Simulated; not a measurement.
Worked example: self-consistent single point of LaB₆ (P4mm, 7 atoms in the cell) in the unnamed code.

Computed with PBE (plane waves, PAW; the unnamed code).

```
CELL_PARAMETERS angstrom
      4.14752     0.00000     0.00000
      0.00000     4.14752     0.00000
      0.00000     0.00000     4.14752
ATOMIC_POSITIONS crystal
  La 0.00000 0.00000 0.01205
  B  0.80100 0.50000 0.50000
  B  0.50000 0.19900 0.50000
  B  0.50000 0.80100 0.50000
  B  0.19900 0.50000 0.50000
  B  0.50000 0.50000 0.80100
  B  0.50000 0.50000 0.19900
```

Reference input (self-consistent single point, DFT, PBE, plane waves, default PAW files): basis.ecutwfc = 420 eV; kpoints.mp_grid.grid = 8 8 8; hamiltonian.xc = pbe; hamiltonian.pseudopotentials = {kind: paw} (the program's default PAW files); scf.occupations.method = fermi_dirac; scf.occupations.width = 0.1 eV. This run's input differs from it in these lines:

Input for the unnamed code:
```diff
@@ -17,3 +17,3 @@
 kpoints:
-  mp_grid: { grid: [8, 8, 8] }
+  mp_grid: { grid: [11, 11, 11] }
 hamiltonian:
@@ -22,3 +22,3 @@
 scf:
-  occupations: { method: fermi_dirac, width: 0.1 eV }
+  occupations: { method: fermi_dirac, width: 0.3 eV }
 output:
```

Log, with long lists cut:

```
SCF iter   1: F=—  HF=-7189.636001 eV  |F-HF|=—  |Δ(HF+E_count)|=         —  Δρ=2.19e-3  dr2=2.56e-3  ethr=1.77e-3  ⟨swp⟩=5.3  Hψ=13209  notcnv=0
all-band conjugate gradients solve this SCF's bands
preconditioner: auto → Kerker (q_TF=auto, 2.348 Å⁻¹)
SCF iter   2: F=—  HF=-7189.635629 eV  |F-HF|=—  |Δ(HF+E_count)|=   3.72e-4  Δρ=1.12e-3  dr2=6.31e-4  ethr=8.82e-6  ⟨swp⟩=2.1  Hψ=5957  notcnv=0
SCF iter   3: F=—  HF=-7189.635649 eV  |F-HF|=—  |Δ(HF+E_count)|=   1.98e-5  Δρ=2.44e-4  dr2=4.44e-5  ethr=2.18e-6  ⟨swp⟩=2.6  Hψ=5320  notcnv=0
SCF iter   4: F=—  HF=-7189.635659 eV  |F-HF|=—  |Δ(HF+E_count)|=   9.95e-6  Δρ=5.32e-5  dr2=2.08e-6  ethr=1.53e-7  ⟨swp⟩=2.9  Hψ=4913  notcnv=0
iter 5 did not close the SCF: its close was put off for the readings that it lacked (scf_convergence_deferred on its scf_iter line)
SCF iter   5: F=-7189.635660 eV  HF=-7189.635660 eV  |F-HF|=3.07e-8  |Δ(HF+E_count)|=   7.36e-7  Δρ=9.04e-6  dr2=6.18e-8  ethr=7.17e-9  ⟨swp⟩=2.6  Hψ=5673  notcnv=0
SCF iter   6: F=-7189.635660 eV  HF=-7189.635660 eV  |F-HF|=1.45e-9  |Δ(HF+E_count)|=   3.92e-8  Δρ=1.80e-6  dr2=1.57e-9  ethr=2.13e-10  ⟨swp⟩=3.8  Hψ=12588  notcnv=0
SCF 1 converged in 6 iterations: F = -7189.635660 eV  dr2 = 1.57e-9
Free energy (F): -7189.635660 eV
Internal energy: -7189.332689 eV  (E = F + TS)
E sigma→0 (E₀):  -7189.484174 eV
Entropy (-TS):   -0.302971 eV (-43.282 meV/atom)
Fermi energy:    12.083035 eV
--- Forces (eV/Å), atoms counted from 1 ---
  atom   1  La     0.00000000     0.00000000    -0.27228102
  atom   2  B     -0.22986072     0.00000000     0.06182516
  atom   3  B      0.00000000     0.22986072     0.06182516
  atom   4  B      0.00000000    -0.22986072     0.06182516
  atom   5  B      0.22986072     0.00000000     0.06182516
  atom   6  B      0.00000000     0.00000000    -0.20988017
  atom   7  B     -0.00000000     0.00000000     0.23486324
--- Stress (GPa, compression-positive) ---
        1.338475       0.000000       0.000000
        0.000000       1.338475       0.000000
        0.000000       0.000000       1.389996
  P = ⅓ Tr σ = 1.3556 GPa (13.556 kbar)
  The stress holds the Pulay correction. Without it, at fixed plane waves, as pw.x and ABINIT print it: P = 1.1046 GPa
```

The run converged in 6 iterations. Against the reference run the free energy falls by 17.3 meV/atom, the pressure goes from 0.87 to 1.36 GPa and the largest force hardly changes (0.278 to 0.272 eV/Å). The full log also holds: “iter 5 did not close the SCF: its close was put off for the readings that it lacked (scf_convergence_deferred on its scf_iter line)”.

The starting cell has typed, rounded lattice constants, without a prior relaxation at this level. Its lattice was rescaled by up to half a per cent. One atom was moved a little off its site on purpose. The unnamed code's pressure includes its estimate of the finite-basis (Pulay) stress.
